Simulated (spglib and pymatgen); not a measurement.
An unreduced description of a crystal follows.

```
CELL_PARAMETERS angstrom
      0.00000     0.00000     6.61655
     -5.89756    -3.78918     6.61655
      5.89756     0.00000     0.00000
ATOMIC_POSITIONS crystal
  Ru 0.43339 0.95730 0.18839
  Ru 0.51871 0.45730 0.69891
  Ru 0.51871 0.95730 0.68839
  Ru 0.43339 0.45730 0.19891
  Sb 0.14498 0.45730 0.89391
  Sb 0.80712 0.95730 0.99339
  Sb 0.14498 0.95730 0.49339
  Sb 0.80712 0.45730 0.39391
```

What is the symmetry of this crystal? Give space group, standard cell and sites.

Orthorhombic, point group mmm, Pearson symbol oP8; the primitive cell holds 8 atoms. Sites, in one of the equivalent choices of origin:

Space group Pnma (No. 62); a = 5.898 Å, b = 3.789 Å, c = 6.617 Å, α = β = γ = 90.00°

```csv
atom,site,symmetry,x,y,z
Sb,4c,.m.,0.2003,0.2500,0.4189
Ru,4c,.m.,0.0053,0.2500,0.7927
```

Coordinates from mp-7565 of the Materials Project (computed, not measured). Worked out with spglib and pymatgen to 0.01 Å.
